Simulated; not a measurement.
Input for the program: R-RI-MP2/cc-pVQZ on CH2BNO2 (SMILES O=C=NBO), a point of a torsion scan. Files ending in .json are basis or fitting sets from the Basis Set Exchange.

Input for the program:
```yaml
crystal:
  periodic: [false, false, false]
  atoms:
    - {symbol: O, position_ang: [2.90183753, 0.13127426, -0.65842661]}
    - {symbol: C, position_ang: [1.80739436, -0.06682546, -0.34140322]}
    - {symbol: N, position_ang: [0.69485508, -0.32015984, -0.01989256]}
    - {symbol: B, position_ang: [-0.67472670, -0.36170192, 0.35206119]}
    - {symbol: O, position_ang: [-1.53320097, 0.59194041, 0.00571277]}
    - {symbol: H, position_ang: [-1.09143280, -1.35247591, 0.81196462]}
    - {symbol: H, position_ang: [-1.20969158, 1.48445624, -0.11808937]}
basis:
  gaussian:
    orbitals: cc-pVQZ
    fitting: {mean_field: def2-universal-JKFIT, correlation: cc-pVQZ-RIFIT.json}
magnetization: {spin_polarized: false}
correlation: {method: mp2, electrons: outside_noble_gas}
scf: {lower_state_search: off}
```

Output:

```
WARN dft: RAYON_NUM_THREADS=1 ignored (pool sized by the plan → 1); use --threads N
Functional definition: HF
these checks for a lower state are left out or cut short: stability, starts, cluster_reference, orbital_swaps, neighbouring_geometries, increment
integrals: 0.38 GiB planned
417 factors; integrals over basis functions are off by at most 4.0e0 eV
mean field: 0.63 GiB planned
mean field evaluation 1: about -7291.6395 eV, gradient 4.8e1 eV
mean field evaluation 2: about -7294.4074 eV, gradient 2.9e1 eV
mean field evaluation 4: about -7295.7274 eV, gradient 1.3e0 eV
mean field evaluation 8: about -7295.7318 eV, gradient 1.9e-6 eV
mean field -7295.73177875 eV, -268.1131976444 hartree, gradient 1.9e-6 eV, S^2 0.000000; 0 other end points of the search recorded, 0 dependent functions left out
5 core orbitals not correlated
770 factors; their error is unknown
reference -7295.73177875 eV, -268.1131976444 hartree; 13, 13 occupied and 317, 317 virtual orbitals, 770 factors
second order -26.26598777 eV of doubles, -0.00000000 eV of singles
Total energy: -7321.99776651 eV, -269.0784548910 hartree
Checks for a lower state left out: stability, starts, cluster_reference, orbital_swaps, neighbouring_geometries, increment
```

Self-consistency was reached.

Cost: around 3 core-seconds (rough).
